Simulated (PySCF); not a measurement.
Gas-phase reaction: C2H4 + 2 CO ⇌ O2 + 2 C2H2 (acetylene)

Computed with PySCF and rigid-rotor harmonic-oscillator thermochemistry at 1 bar. The comparison is the NASA 1993 polynomial table, which mixes measured and estimated data. † marks an energy on the PBE0/def2-TZVP geometry and frequencies; other levels use their own. 6-31G* has spherical d functions here. Open shells (unrestricted): O2 (multiplicity 3); the rest are closed-shell singlets. B3LYP is the form with VWN-RPA correlation. The harmonic model lacks anharmonicity and excited electronic states, which grow with temperature; levels with a mode under 35 cm⁻¹ are left out.

| level | ΔH°(298 K), kJ | minus table | ΔG°(2500 K), kJ |
|---|---|---|---|
| table | 625.0 | - | 598.6 |
| B3LYP/6-31G* | 608.2 | -16.8 | 576.5 |
| B3LYP/def2-TZVP† | 596.2 | -28.8 | 576.6 |
| HF/6-31G* | 664.9 | 39.9 | 660.7 |
| HF/def2-TZVP† | 644.1 | 19.1 | 624.5 |
| PBE/def2-SVP | 569.4 | -55.6 | 551.8 |
| PBE/def2-TZVP† | 564.5 | -60.5 | 544.9 |
| PBE0/def2-QZVP† | 585.3 | -39.7 | 565.8 |
| r2SCAN/def2-TZVP† | 573.7 | -51.3 | 554.1 |
| LDA/def2-TZVP† | 563.1 | -61.9 | 543.5 |
| ωB97M-V/def2-TZVP† | 633.2 | 8.2 | 613.7 |
